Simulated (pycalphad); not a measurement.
Effect of Zr content in V-Zr

Source of the numbers: pycalphad with the COST 507 light-alloy database (1999); pressure 1 atm. The database dates from 1999; later assessments differ in places, in temperatures and in the compounds included. Amounts are mole fractions of atoms.

```tsv
alloy	liquidus (K)	first solid	solidus (K)	phases at 1125 K
V-4.45Zr (at.%)	2126	bcc	1711	bcc 0.90, V2ZR 0.10
V-6.68Zr (at.%)	2100	bcc	1553	bcc 0.83, V2ZR 0.17
V-8.91Zr (at.%)	2074	bcc	1553	bcc 0.76, V2ZR 0.24
V-13.36Zr (at.%)	2025	bcc	1553	bcc 0.62, V2ZR 0.38
V-17.82Zr (at.%)	1978	bcc	1553	V2ZR 0.52, bcc 0.48
```

Database names, with the compositions (at.%) that they take in these runs: V2ZR: V 67 Zr 33.
